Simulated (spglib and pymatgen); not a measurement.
Total pair distribution g(r) of the ideal crystal, all pairs weighted alike, broadened by a Gaussian of σ = 0.08 Å:

(r (Å), g(r)): (2.0, 0.00); (2.1, 0.07); (2.2, 0.76); (2.3, 1.72); (2.4, 1.25); (2.5, 1.71); (2.6, 1.58); (2.7, 0.82); (2.8, 1.17); (2.9, 1.23); (3.0, 1.76); (3.1, 1.90); (3.2, 2.12); (3.3, 1.58); (3.4, 0.35); (3.5, 0.10); (3.6, 0.42); (3.7, 0.59); (3.8, 0.45); (3.9, 1.40); (4.0, 2.37); (4.1, 1.26); (4.2, 0.50); (4.3, 0.13); (4.4, 0.08); (4.5, 0.61); (4.6, 1.63); (4.7, 1.64); (4.8, 0.97); (4.9, 0.72); (5.0, 0.84); (5.1, 1.39); (5.2, 1.36); (5.3, 0.70); (5.4, 0.73); (5.5, 0.92); (5.6, 1.67); (5.7, 2.03); (5.8, 1.15); (5.9, 0.48); (6.0, 0.38)

Q: Which structure gives this pair distribution?
(A) TlCuAsO4, C2/c (No. 15), a = 7.0898 Å, b = 7.2737 Å, c = 18.5319 Å, α = γ = 90.00°, β = 94.01°
(B) SmMn4(CuO4)3, Im-3 (No. 204), a = b = c = 7.4375 Å, α = β = γ = 90.00°
(C) Sm2CuAs3O, Pnma (No. 62), a = 34.8225 Å, b = 3.9914 Å, c = 3.9996 Å, α = β = γ = 90.00°
(D) Na5Cu3(AsO4)4, P-1 (No. 2), a = 5.3616 Å, b = 8.6975 Å, c = 9.4683 Å, α = 63.20°, β = 89.13°, γ = 74.65°

A: C, Sm2CuAs3O, Pnma (No. 62), a = 34.8225 Å, b = 3.9914 Å, c = 3.9996 Å, α = β = γ = 90.00°

Other candidates: SmMn4(CuO4)3, DFT-relaxed, Materials Project mp-561515; Na5Cu3(AsO4)4, DFT-relaxed, Materials Project mp-1193279; TlCuAsO4, DFT-relaxed, Materials Project mp-541202.

Coordinates from mp-1005792 of the Materials Project (computed, not measured). (spglib and pymatgen; tolerance 0.01 Å.)
